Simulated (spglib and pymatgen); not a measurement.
Simulated powder pattern, Cu Kα, λ = 1.54184 Å (kinematic, ideal powder, no thermal factors, no anomalous dispersion; the 14 strongest lines at most, above 1 %, up to 2θ = 90°):

```csv
2θ (°),I/Imax (%)
15.55,57
22.76,40
26.51,12
30.65,16
31.65,36
33.13,26
38.30,18
38.68,20
38.76,31
42.33,27
43.31,100
43.33,30
50.87,19
60.35,12
```

### Question
Which structure gives this pattern?
A) V2B2Ir, Pnnm (No. 58), a = 7.2126 Å, b = 9.2934 Å, c = 3.0724 Å, α = β = γ = 90.00°
B) V10Si6B, P-31m (No. 162), a = b = 7.1140 Å, c = 4.8264 Å, α = β = 90.00°, γ = 120.00°
C) TbVB4, Pbam (No. 55), a = 6.0142 Å, b = 11.6437 Å, c = 3.4523 Å, α = β = γ = 90.00°
D) ErVB4, Pbam (No. 55), a = 5.9917 Å, b = 11.5932 Å, c = 3.4128 Å, α = β = γ = 90.00°

### Answer
A, V2B2Ir, Pnnm (No. 58), a = 7.2126 Å, b = 9.2934 Å, c = 3.0724 Å, α = β = γ = 90.00°

Other candidates: V10Si6B, DFT-relaxed, Materials Project mp-1216643; TbVB4, DFT-relaxed, Materials Project mp-867309; ErVB4, DFT-relaxed, Materials Project mp-10983.

Coordinates from mp-1189371 of the Materials Project (computed, not measured). Worked out with spglib and pymatgen to 0.01 Å.
